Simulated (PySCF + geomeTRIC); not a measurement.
A geometry relaxed with PySCF + geomeTRIC with ωB97X-D3(BJ)/def2-TZVP, charge 0, multiplicity 1:

```xyz
15

H      0.2880     1.5951    -1.2762
H     -0.9984    -1.2682    -3.1815
Si    -0.1044     0.3349    -0.5767
H      2.0529     0.0164     1.4541
H      2.7638     0.7373    -0.0114
O      1.2258    -0.6244    -0.3461
H     -0.1809     1.7117     2.3207
H     -2.7975    -0.0335    -2.1418
H     -2.2873     1.8043     1.1529
H     -1.5671    -0.2545     2.1872
Si    -1.1079     0.9477     1.4446
Si    -1.6011    -0.8767    -1.8828
H      3.0962    -0.9615     0.3977
C      2.3364    -0.1786     0.4131
H     -2.0325    -2.0996    -1.1598
```

Task: Write the SMILES of this molecule.

Result: `CO[SiH]([SiH3])[SiH3]`
